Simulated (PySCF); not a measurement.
Gas-phase reaction: borazine + 3 BCl₃.NH₃ + BCl₃ → 6 BCl₂NH₂ + BH₃

Energies from PySCF, thermal terms from the rigid-rotor harmonic-oscillator model, ideal gas at 1 bar. † marks an energy on the PBE0/def2-TZVP geometry and frequencies; other levels use their own. CCSD(T) freezes the core. 6-31G* has spherical d functions here. All species are closed-shell singlets. B3LYP is the form with VWN-RPA correlation. Adducts (BCl₃.NH₃) have no counterpoise correction, and HF, PBE, BLYP, B3LYP and PBE0 lack dispersion. BCl₃.NH₃, BCl₂NH₂: computed as isolated molecules; such fragments, hydroxides, amides, oligomers or adducts are transient or little studied in the gas. CCSD(T) isn't extrapolated to the basis-set limit. The harmonic model lacks anharmonicity and excited electronic states, which grow with temperature; levels with a mode under 35 cm⁻¹ are left out. Internal rotation in BCl₃.NH₃, BCl₂NH₂ is treated as a harmonic vibration of one conformer, which makes the entropy rough.

ΔH° and ΔS° at 298 K: B3LYP/6-31G* 159 kJ, 386 J/K; B3LYP/def2-TZVP† 101 kJ, 383 J/K; CCSD(T)/def2-SVP† 204 kJ, 383 J/K; PBE/def2-TZVP† 156 kJ, 383 J/K; r2SCAN/def2-TZVP† 171 kJ, 383 J/K; ωB97M-V/def2-TZVP† 182 kJ, 383 J/K.

Task: With the heat capacities included, give log10 K (1 bar) at 500, 600, 800, 1200, 2000 K from B3LYP/6-31G*, B3LYP/def2-TZVP†, CCSD(T)/def2-SVP†, PBE/def2-TZVP†, r2SCAN/def2-TZVP†, ωB97M-V/def2-TZVP†.

Result: 
```json
[
 {"T (K)": "500", "B3LYP/6-31G*": "3.7", "B3LYP/def2-TZVP†": "9.6", "CCSD(T)/def2-SVP†": "-1.2", "PBE/def2-TZVP†": "3.7", "r2SCAN/def2-TZVP†": "2.2", "ωB97M-V/def2-TZVP†": "1.0"},
 {"T (K)": "600", "B3LYP/6-31G*": "6.5", "B3LYP/def2-TZVP†": "11.4", "CCSD(T)/def2-SVP†": "2.3", "PBE/def2-TZVP†": "6.5", "r2SCAN/def2-TZVP†": "5.2", "ωB97M-V/def2-TZVP†": "4.2"},
 {"T (K)": "800", "B3LYP/6-31G*": "10.0", "B3LYP/def2-TZVP†": "13.6", "CCSD(T)/def2-SVP†": "6.8", "PBE/def2-TZVP†": "9.9", "r2SCAN/def2-TZVP†": "9.0", "ωB97M-V/def2-TZVP†": "8.2"},
 {"T (K)": "1200", "B3LYP/6-31G*": "13.3", "B3LYP/def2-TZVP†": "15.7", "CCSD(T)/def2-SVP†": "11.2", "PBE/def2-TZVP†": "13.3", "r2SCAN/def2-TZVP†": "12.6", "ωB97M-V/def2-TZVP†": "12.1"},
 {"T (K)": "2000", "B3LYP/6-31G*": "15.8", "B3LYP/def2-TZVP†": "17.1", "CCSD(T)/def2-SVP†": "14.4", "PBE/def2-TZVP†": "15.7", "r2SCAN/def2-TZVP†": "15.3", "ωB97M-V/def2-TZVP†": "15.0"}
]
```
